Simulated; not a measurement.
# K3AuS (built on the sites of a database entry of K3AuO): from the cell to its phonons

How does K3AuS (built on the sites of a database entry of K3AuO) vibrate, and is this structure a minimum?

Program: an electronic-structure code. Level of theory: DFT PBEsol, scalar-relativistic, plane waves, PAW. Results are calculated unless marked as measured.

The structure was built from a prototype and need not be the compound's stable phase.

## Step 1: Set-up

The structure is cubic, space group Pm-3m (No. 221). Conventional cell: a = 5.283 Å, b = 5.283 Å, c = 5.283 Å, α = 90.00°, β = 90.00°, γ = 90.00°. K has 2 S at 2.64 Å nearest. Nearest to Au lie 12 K at 3.74 Å. Nearest to S lie 6 K at 2.64 Å. Farther neighbours and most contacts between anions are not listed.

Coordinates:

```cif
data_structure
_symmetry_space_group_name_H-M 'Pm-3m'
_symmetry_Int_Tables_number 221
_cell_length_a 5.2831
_cell_length_b 5.2831
_cell_length_c 5.2831
_cell_angle_alpha 90.000
_cell_angle_beta 90.000
_cell_angle_gamma 90.000
_cell_volume 147.46
loop_
_atom_site_label
_atom_site_type_symbol
_atom_site_symmetry_multiplicity
_atom_site_Wyckoff_symbol
_atom_site_fract_x
_atom_site_fract_y
_atom_site_fract_z
_atom_site_occupancy
K1 K 3 c 0.50000 0.50000 0.00000 1
Au1 Au 1 a 0.00000 0.00000 0.00000 1
S1 S 1 b 0.50000 0.50000 0.50000 1
```

## Step 2: Rough relaxation

The start is far from rest, so a relaxation with loose tolerances brings it close first.

The input, input.yaml:

```yaml
crystal:
  lattice:
    - [5.28309, 0.0, 0.0]
    - [0.0, 5.28309, 0.0]
    - [0.0, 0.0, 5.28309]
  atoms:
    - { symbol: K, position: [0.5, 0.5, 0.0] }
    - { symbol: K, position: [0.0, 0.5, 0.5] }
    - { symbol: K, position: [0.5, 0.0, 0.5] }
    - { symbol: Au, position: [0.0, 0.0, 0.0] }
    - { symbol: S, position: [0.5, 0.5, 0.5] }
kpoints:
  mp_grid: { grid: [4, 4, 4] }
hamiltonian:
  xc: pbesol
scf:
  occupations: { method: gaussian, width: 0.1 }
output:
  forces: true
  stress: true
  eigenvalues: true
relax:
  adjacent_minimum: "off"
  f_tol: 0.05
  max_steps: 80
  cell: { stress_tol: 0.5 }
```

On the command line:

```
dft run input.yaml --threads 8 --pin off --max-ram 14336MiB --backend cpu --events-out ev --progress --plain --runs-dir out
```

Numbers of over 12 decimals in the logs are rounded to 6 here.

What it wrote:

```text
The last accepted step is kept in <dir> (removed where the run ends without a failure and the disk answers)
Engine: dft, aarch64-unknown-linux-gnu
Pseudopotentials: kind: paw
Pseudopotential: K, paw, valence charge 9, recommended cutoff 420 eV (normal), K.paw
Pseudopotential: Au, paw, valence charge 19, recommended cutoff 420 eV (normal), Au.paw
[...]
F+E_penalty+E_count = -18442.79121616 eV   max|allowed force component| = 5.430e-30 eV/Å   (the final SCF, on the basis selected at the relaxed cell)
  cell:  # Å, volume = 201.4247 Å³
    - [5.861889, 0, 0]
    - [0, 5.861889, 0.0]
    - [0, 0.0, 5.861889]
  atoms:
    - { symbol: K, position: [0.5, 0.5, 0] }
    - { symbol: K, position: [0, 0.5, 0.5] }
    - { symbol: K, position: [0.5, 0, 0.5] }
    - { symbol: Au, position: [0, 0, 0] }
    - { symbol: S, position: [0.5, 0.5, 0.5] }
[key lines of the parts left out:]
SCF converged after 8 iterations
Free energy (F): -18442.791216 eV
Fermi energy:    3.468710 eV
P = ⅓ Tr σ = 0.3692 GPa (3.692 kbar)
```

It took 5.2 s on 8 threads of Arm Neoverse N1, shared host; peak memory 0.61 GiB.

Relaxation path:

| step | energy less that of the first step (eV) | largest force component (eV/Å) | pressure (GPa) | volume (Å³) |
| --- | --- | --- | --- | --- |
| 1 | 0.0000 | 0.0000 | 9.47 | 147.46 |
| 2 | -0.9088 | 0.0000 | 3.99 | 170.09 |
| 3 | -1.2330 | 0.0000 | 1.13 | 191.44 |
| 4 | -1.2733 | 0.0000 | 0.20 | 201.42 |
| 5* | -1.2875 | 0.0000 | 0.37 | 201.42 |

Relaxation steps marked * repeat the geometry before them on a plane-wave basis chosen anew for their cell, so energy and pressure can jump there.

The run keeps the 48 symmetry operations that it works with, so distortions that break them were not tested.

| conventional cell, symmetrised | before | after | change |
| --- | --- | --- | --- |
| a (Å) | 5.283 | 5.862 | +11.0 % |
| b (Å) | 5.283 | 5.862 | +11.0 % |
| c (Å) | 5.283 | 5.862 | +11.0 % |
| volume (Å³/atom) | 29.49 | 40.28 | +36.6 % |

The relaxed structure:

```xyz
5
Lattice="5.8619 0.0000 0.0000 0.0000 5.8619 0.0000 0.0000 0.0000 5.8619" Properties=species:S:1:pos:R:3 pbc="T T T"
K     2.9309    2.9309    0.0000
K     0.0000    2.9309    2.9309
K     2.9309    0.0000    2.9309
Au    0.0000    0.0000    0.0000
S     2.9309    2.9309    2.9309
```

A gap read on the k-mesh alone can miss the band edges.

This step gave:

* pressure: 0.3692 GPa
* gap on the k-mesh: 1.634 eV
* volume per atom: 40.28 Å³
* direct gap on mesh: 1.672 eV

In this step the volume went from 29.49 to 40.28 Å³/atom.

## Step 3: Bringing the structure to rest

The cell and atoms are relaxed, since residual forces and stress would shift the frequencies.

Edit input.yaml of step 2 so:

```diff
@@ -2,5 +2,5 @@
   lattice:
-    - [5.28309, 0.0, 0.0]
-    - [0.0, 5.28309, 0.0]
-    - [0.0, 0.0, 5.28309]
+    - [5.8618889753, 0.0, 0.0]
+    - [0.0, 5.8618889753, 0.0]
+    - [0.0, 0.0, 5.8618889753]
   atoms:
@@ -16,3 +16,3 @@
 scf:
-  occupations: { method: gaussian, width: 0.1 }
+  occupations: { method: gaussian, width: 0.02 }
 output:
@@ -23,4 +23,4 @@
   adjacent_minimum: "off"
-  f_tol: 0.05
+  f_tol: 0.005
   max_steps: 80
-  cell: { stress_tol: 0.5 }
+  cell: { stress_tol: 0.05 }
```

What it wrote:

```text
[...]
Crystal: 5 atoms, lattice volume = 201.425 Å³
Basis set: ecut = 420 eV, 3887 PW (Γ), exchange–correlation on 80×80×80 points (8 copies of the dense FFT grid, shifted against one another)
Bands: 32, of which v1, the nominal top of the filled ones, is band 26 counted from 1 (25 counted from 0)
Symmetry: 48 space group operations
[...]
k-points: 10 of 64
[...]
--- Relaxed structure (3 steps of the walk, 3 accepted, 1 SCFs on fresh bases) ---
[...]
cell:  # Å, volume = 206.6257 Å³
    - [5.911914, 0, 0]
    - [0, 5.911914, 0]
    - [0, 0.0, 5.911914]
  atoms:
    - { symbol: K, position: [0.5, 0.5, 0] }
    - { symbol: K, position: [0, 0.5, 0.5] }
    - { symbol: K, position: [0.5, 0, 0.5] }
    - { symbol: Au, position: [0, 0, 0] }
    - { symbol: S, position: [0.5, 0.5, 0.5] }
[key lines of the parts left out:]
SCF converged after 7 iterations
Free energy (F): -18442.797227 eV
Fermi energy:    3.301535 eV
P = ⅓ Tr σ = 0.0093 GPa (0.093 kbar)
```

Elapsed: 4.8 s, on 8 threads; peak memory 0.63 GiB; 31 s of CPU time.

Step by step:

| step | energy less that of the first step (eV) | largest force component (eV/Å) | pressure (GPa) | volume (Å³) |
| --- | --- | --- | --- | --- |
| 1 | 0.0000 | 0.0000 | 0.37 | 201.42 |
| 2 | -0.0036 | 0.0000 | 0.23 | 203.41 |
| 3 | -0.0059 | 0.0000 | 0.01 | 206.63 |
| 4* | -0.0060 | 0.0000 | 0.01 | 206.63 |

Relaxation steps marked * repeat the geometry before them on a plane-wave basis chosen anew for their cell, so energy and pressure can jump there.

The run keeps the 48 symmetry operations that it works with, so distortions that break them were not tested.

| conventional cell, symmetrised | before | after | change |
| --- | --- | --- | --- |
| a (Å) | 5.862 | 5.912 | +0.9 % |
| b (Å) | 5.862 | 5.912 | +0.9 % |
| c (Å) | 5.862 | 5.912 | +0.9 % |
| volume (Å³/atom) | 40.28 | 41.33 | +2.6 % |

This step gave:

```
pressure           : 0.009264 GPa
gap on the k-mesh  : 1.661 eV
volume per atom    : 41.33 Å³
direct gap on mesh : 1.696 eV
```

In this step the volume went from 40.28 to 41.33 Å³/atom.

## Step 4: Relaxing to small forces for the phonons

Phonons need a cell at rest on their own settings, so the relaxation is repeated with tight tolerances on forces and stress on the k mesh and occupations of the first response run.

The input, input.yaml:

```yaml
crystal:
  lattice:
    - [5.9119141002, 0.0, 0.0]
    - [0.0, 5.9119141002, 0.0]
    - [0.0, 0.0, 5.9119141002]
  atoms:
    - { symbol: K, position: [0.5, 0.5, 0.0] }
    - { symbol: K, position: [0.0, 0.5, 0.5] }
    - { symbol: K, position: [0.5, 0.0, 0.5] }
    - { symbol: Au, position: [0.0, 0.0, 0.0] }
    - { symbol: S, position: [0.5, 0.5, 0.5] }
kpoints:
  mp_grid: { grid: [4, 4, 4] }
hamiltonian:
  xc: pbesol
scf:
  occupations: { method: fixed }
output:
  forces: true
  stress: true
  eigenvalues: true
relax:
  adjacent_minimum: "off"
  f_tol: 0.001
  max_steps: 60
  cell: { stress_tol: 0.01 }
```

What it wrote:

```text
[...]
Crystal: 5 atoms, lattice volume = 206.626 Å³
Basis set: ecut = 420 eV, 3959 PW (Γ), exchange–correlation on 80×80×80 points (8 copies of the dense FFT grid, shifted against one another)
Bands: 32, of which v1, the nominal top of the filled ones, is band 26 counted from 1 (25 counted from 0)
Symmetry: 48 space group operations
[...]
k-points: 10 of 64
[...]
--- Relaxed structure (1 steps of the walk, 1 accepted, 1 SCFs on fresh bases) ---
[...]
cell:  # Å, volume = 206.6257 Å³
    - [5.9119141002, 0.0, 0.0]
    - [0.0, 5.9119141002, 0.0]
    - [0.0, 0.0, 5.9119141002]
  atoms:
    - { symbol: K, position: [0.5, 0.5, 0.0] }
    - { symbol: K, position: [0.0, 0.5, 0.5] }
    - { symbol: K, position: [0.5, 0.0, 0.5] }
    - { symbol: Au, position: [0.0, 0.0, 0.0] }
    - { symbol: S, position: [0.5, 0.5, 0.5] }
[key lines of the parts left out:]
SCF converged after 7 iterations
Free energy (F): -18442.797227 eV
Fermi energy:    2.470841 eV
P = ⅓ Tr σ = 0.0093 GPa (0.093 kbar)
```

It took 2.6 s on 8 threads; peak memory 0.62 GiB.

Little changed from the start: no atom moved by 0.005 Å and no cell edge by 0.1 %.

Numbers from this step:

| Quantity | Value |
| --- | --- |
| pressure | 0.009263 GPa |

The forces vanish by symmetry and the pressure is 0.009 GPa, within the tolerances set. The cell now holds 41.33 Å³/atom.

## Step 5: Modes at Γ

The zone centre comes first: it holds the modes that light can see, as far as symmetry allows. The response to a homogeneous field gives the Born charges and the dielectric tensor, and its change with displacement the Raman tensors.

Edit input.yaml of step 4 so:

```diff
@@ -18,9 +18,7 @@
 output:
-  forces: true
-  stress: true
   eigenvalues: true
-relax:
-  adjacent_minimum: "off"
-  f_tol: 0.001
-  max_steps: 60
-  cell: { stress_tol: 0.01 }
+phonons:
+  method: dfpt
+  dielectric: true
+  rigid_motions: translations
+  raman: true
```

What it wrote:

```text
[...]
Crystal: 5 atoms, lattice volume = 206.626 Å³
Basis set: ecut = 420 eV, 3959 PW (Γ), exchange–correlation on 80×80×80 points (8 copies of the dense FFT grid, shifted against one another)
Bands: 32, of which v1, the nominal top of the filled ones, is band 26 counted from 1 (25 counted from 0)
Symmetry: 48 space group operations
k-points: 30 of 64 (irreducible under 2 space group operations, time reversal used)
[...]
SCF iter   1: F=—  HF=-18442.796887 eV  |F-HF|=—  |Δ(HF+E_count)|=         —  Δρ=2.03e-3  dr2=1.19e-2  ethr=1.77e-3  ⟨swp⟩=5.0  Hψ=3239  notcnv=0  defer=101
[...]
SCF iter   9: F=-18442.797227 eV  HF=-18442.797227 eV  |F-HF|=1.46e-11  |Δ(HF+E_count)|=  8.95e-10  Δρ=1.45e-7  dr2=5.51e-11  ethr=1.00e-12  ⟨swp⟩=14.1  Hψ=6212  notcnv=0
SCF 1 converged in 9 iterations: F = -18442.797227 eV  dr2 = 5.51e-11
[...]
DFPT response loops at Γ: preconditioner auto → none (the input reference at scf.mixing.eps_inf says where Resta's filter doesn't serve); β = 0.50; Broyden in place of MSR1
── the response to a field inside a basis, on 6×6×6 k-points: an SCF that follows is theirs, and a resumed run solves both again ──
Bands: 27, of which v1, the nominal top of the filled ones, is band 26 counted from 1 (25 counted from 0)
k-points: 10 of 216
[...]
Eigensolver: Dense (10 Hₖ)
SCF iter   1: F=—  HF=-18442.777840 eV  |F-HF|=—  |Δ(HF+E_count)|=         —  Δρ=1.17e-4  dr2=7.01e-6  ethr=1.00e-1
[...]
SCF iter   7: F=-18442.777844 eV  HF=-18442.777844 eV  |F-HF|=3.64e-11  |Δ(HF+E_count)|=  4.37e-11  Δρ=7.80e-8  dr2=2.24e-11  ethr=1.00e-12
SCF 1 converged in 7 iterations: F = -18442.777844 eV  dr2 = 2.24e-11
[...]
WARN: field response: ε∞ stands inside a basis, on 6×6×6 points; the force constants stand on the 4×4×4 k-mesh, whose period is 13.01 times the interband length at k = (0.0000, 0.0000, -0.5000), direct gap 1.696 eV, under 14: take them and everything formed from them as unconverged, and compare with a denser kpoints.mp_grid
SCF converged after 9 iterations
Free energy (F): -18442.797227 eV
[...]
Internal energy: -18442.797227 eV  (E = F + TS)
E sigma→0 (E₀):  -18442.797227 eV
Fermi energy:    2.470841 eV
[...]
--- Band table (eV; the first three rows and the last of 30) ---
  k-point 0: bands = [... 22 lower, 0.8773, 2.4708, 2.4708, 2.4708, 6.6722, 6.6722, 6.6722, 6.7983, ... 2 higher]
  k-point 1: bands = [... 22 lower, 0.9363, 2.2063, 2.4534, 2.4534, 4.9440, 6.2972, 6.2972, 7.0950, ... 2 higher]
  k-point 2: bands = [... 22 lower, 1.0365, 2.0640, 2.4363, 2.4363, 4.1322, 6.0948, 6.0948, 7.6017, ... 2 higher]
  k-point 29: bands = [... 22 lower, 1.4602, 1.6883, 1.6883, 1.6883, 5.1873, 5.1873, 5.1873, 7.6499, ... 2 higher]
--- Phonons (Γ-DFPT): 4 representative perturbations + reference, on 30 of 64 k-points (Σ response iterations 13) ---
  k mesh reduced under 2 symmetry operations, with k and −k counted as one. Each operation leaves every solved perturbation unchanged. A smaller set is not considered because the run solves the response to a homogeneous field
  ASR residual: 2.793e-4 → 0.000e0 eV/Å²; symmetrization residual: 1.028e-5 eV/Å²
  ASR residual per site (eV/Å²): 3.43e-5 3.43e-5 3.43e-5 2.79e-4 1.04e-4
  Γ frequencies (cm⁻¹): -33.88 -33.88 -33.88 -21.29 -21.29 -21.29 0.00 0.00 0.00 78.97 78.97 78.97 239.43 239.43 239.43
  ε∞ (high-frequency dielectric tensor):
        3.469980    -0.000000     0.000000
       -0.000000     3.469980     0.000000
        0.000000     0.000000     3.469980
  softest optical mode at Γ: -33.88 cm⁻¹; the repairs (sum rule, projections) moved no ω² at Γ by more than (1.48 cm⁻¹)²
  Born effective charges Z* (e; rows j = field, columns β = displacement):
    site 0:
         1.11041   -0.00000   -0.00000
         0.00000    1.11041   -0.00000
         0.00000    0.00000    1.16765
    site 1:
         1.16765   -0.00000    0.00000
        -0.00000    1.11041    0.00000
         0.00000    0.00000    1.11041
    site 2:
         1.11041    0.00000    0.00000
         0.00000    1.16765   -0.00000
         0.00000    0.00000    1.11041
    site 3:
        -1.23197    0.00000   -0.00000
         0.00000   -1.23197   -0.00000
         0.00000    0.00000   -1.23197
    site 4:
        -2.15650    0.00000   -0.00000
        -0.00000   -2.15650   -0.00000
         0.00000    0.00000   -2.15650
  Z* charge neutrality: 8.892e-4 e pre-enforcement
  solved inside a basis spanned on kpoints, on 6×6×6 k-points: ε∞ is read to err by 1.2e-2, Z* by 2.2e-2 e (field_mesh: kpoints solves on kpoints); Z* is corrected for what the basis lacks
  Raman tensors (in the event stream and the table raman_tensors.tsv): an entry may err by 6.8e-3 Å², one of the second-order susceptibility by 7.9e-19 pm/V (basis, points and sum rule); their sum over the sites missed zero by 1.683e-19 Å² ahead of its enforcement
  optical modes at Γ without the LO–TO term, one row a degenerate level:
      ω (cm⁻¹)  modes    IR ((D/Å)²/amu)  static Raman (Å⁴/amu)  depolarisation
        -33.88      3             3.5395                 0.0000               —
        -21.29      3             0.0000                 0.0000               —
         78.97      3             3.4290                 0.0000               —
        239.43      3            10.3835                 0.0000               —
  optical modes at Γ + LO–TO along q̂ = [1.0000, 0.0000, 0.0000]:
      ω (cm⁻¹)  modes    IR ((D/Å)²/amu)  static Raman (Å⁴/amu)  depolarisation
        -33.88      2             2.3596                 0.0000               —
        -21.29      3             0.0000                 0.0000               —
         28.19      1             0.3206                 0.0000               —
         78.97      2             2.2860                 0.0000               —
        100.01      1             1.2335                 0.0000               —
        239.43      2             6.9223                 0.0000               —
        262.34      1             4.2299                 0.0000               —
  optical modes at Γ + LO–TO along q̂ = [0.0000, 1.0000, 0.0000]:
      ω (cm⁻¹)  modes    IR ((D/Å)²/amu)  static Raman (Å⁴/amu)  depolarisation
        -33.88      2             2.3596                 0.0000               —
        -21.29      3             0.0000                 0.0000               —
         28.19      1             0.3206                 0.0000               —
         78.97      2             2.2860                 0.0000               —
        100.01      1             1.2335                 0.0000               —
        239.43      2             6.9223                 0.0000               —
        262.34      1             4.2299                 0.0000               —
  optical modes at Γ + LO–TO along q̂ = [0.0000, 0.0000, 1.0000]:
      ω (cm⁻¹)  modes    IR ((D/Å)²/amu)  static Raman (Å⁴/amu)  depolarisation
        -33.88      2             2.3596                 0.0000               —
        -21.29      3             0.0000                 0.0000               —
         28.19      1             0.3206                 0.0000               —
         78.97      2             2.2860                 0.0000               —
        100.01      1             1.2335                 0.0000               —
        239.43      2             6.9223                 0.0000               —
        262.34      1             4.2299                 0.0000               —
```

Wall time 3.5 min (8 threads); peak memory 2.9 GiB; 17 min of CPU time.

This step gave:

| Property | Result |
| --- | --- |
| sum-rule residual before enforcement | 2.79e-4 eV/Å² |
| miss of the charge sum rule | 8.89e-4 e |
| estimated error of the dielectric tensor | 0.01230 |
| estimated error of the Born charges | 0.02159 e |
| point group | m-3m |
| highest optical mode at the zone centre (no LO-TO term) | 239.4 cm⁻¹ |
| lowest optical zone-centre mode | -33.88 cm⁻¹ |
| mean high-frequency dielectric constant | 3.47 |
| largest Born charge (third of the trace) | -2.156 e |
| top of the zone-centre spectrum with the field | 262.3 cm⁻¹ |

Without the LO-TO term. Patterns of degenerate modes are one choice out of their space. The modes at Γ (shares of kinetic energy by element, %) (negative means imaginary):

| mode | frequency (cm⁻¹) | symmetry | K % | Au % | S % |
| --- | --- | --- | --- | --- | --- |
| 1 | -33.9 | T1u | 60 | 38 | 2 |
| 2 | -33.9 | T1u | 60 | 38 | 2 |
| 3 | -33.9 | T1u | 60 | 38 | 2 |
| 4 | -21.3 | T2u | 100 | 0 | 0 |
| 5 | -21.3 | T2u | 100 | 0 | 0 |
| 6 | -21.3 | T2u | 100 | 0 | 0 |
| 7 | 0.0 | acoustic | 34 | 57 | 9 |
| 8 | 0.0 | acoustic | 34 | 57 | 9 |
| 9 | 0.0 | acoustic | 34 | 57 | 9 |
| 10 | 79.0 | T1u | 56 | 5 | 39 |
| 11 | 79.0 | T1u | 56 | 5 | 39 |
| 12 | 79.0 | T1u | 56 | 5 | 39 |
| 13 | 239.4 | T1u | 50 | 0 | 50 |
| 14 | 239.4 | T1u | 50 | 0 | 50 |
| 15 | 239.4 | T1u | 50 | 0 | 50 |

Displacements in mode 3 (-33.9 cm⁻¹), the largest set to 1:
```
K1  -1.00 -0.05  0.00
K2  -0.36 -0.05  0.01
K3  -1.00 -0.02  0.01
Au4  0.52  0.03  0.00
S5  -0.29 -0.02  0.00
```

Displacements in mode 4 (-21.3 cm⁻¹), the largest set to 1:
```
K1   1.00 -0.10  0.00
K2   0.00  0.10  0.02
K3  -1.00  0.00 -0.02
Au4  0.00  0.00  0.00
S5   0.00  0.00  0.00
```

Optical modes at the zone centre, without and with the macroscopic field of the longitudinal modes; each column is sorted by frequency, so a row need not hold one and the same mode. Modes with and without the field, by row:

| rank among optical modes | no field (cm⁻¹) | q along (1, 0, 0) (cm⁻¹) |
| --- | --- | --- |
| 1 | -33.9 | -33.9 |
| 2 | -33.9 | -33.9 |
| 3 | -33.9 | -21.3 |
| 4 | -21.3 | -21.3 |
| 5 | -21.3 | -21.3 |
| 6 | -21.3 | 28.2 |
| 7 | 79 | 79 |
| 8 | 79 | 79 |
| 9 | 79 | 100 |
| 10 | 239.4 | 239.4 |
| 11 | 239.4 | 239.4 |
| 12 | 239.4 | 262.3 |

Born charge (rows field, columns displacement) (e), principal values of the symmetric part by kind of site:

| atom | atoms with these values | low | middle | high | mean |
| --- | --- | --- | --- | --- | --- |
| K1 | 3 | 1.11 | 1.11 | 1.17 | 1.13 |
| Au4 | 1 | -1.23 | -1.23 | -1.23 | -1.23 |
| S5 | 1 | -2.16 | -2.16 | -2.16 | -2.16 |

In full for S5:

```
-2.16  0.00  0.00
 0.00 -2.16  0.00
 0.00  0.00 -2.16
```

High-frequency dielectric tensor:

```
3.47 0.00 0.00
0.00 3.47 0.00
0.00 0.00 3.47
```

Transverse modes; imaginary modes are left out. Infrared lines, with heights relative to the strongest:

| position (cm⁻¹) | label | relative intensity |
| --- | --- | --- |
| 79 | T1u | 33 |
| 239 | T1u | 100 |

Before it was imposed, the acoustic sum rule was missed by 2.8e-4 eV/Å² and the charge sum rule by 8.9e-4 e. Small misses are needed for a sound result but don't prove that mesh and cutoff are converged. The lowest optical mode is imaginary, 33.9i cm⁻¹, so the energy falls along it.

The log warns of the k mesh: “the force constants stand on the 4×4×4 k-mesh, whose period is 13.01 times the interband length at k = (0.0000, 0.0000, -0.5000), direct gap 1.696 eV, under 14: take them and everything formed from them as unconverged”.

(Part 1 of 2 ends here.)

[Logs are printed without paths, hosts, clocks, repeated set-up lines and the standing remarks that a program may print on its own settings, such as how far it seeks lower states.]

[Hosts, paths, dates, database ids (printed as entryN), source tags and the programs' standing remarks are cut or masked in the printed files.]
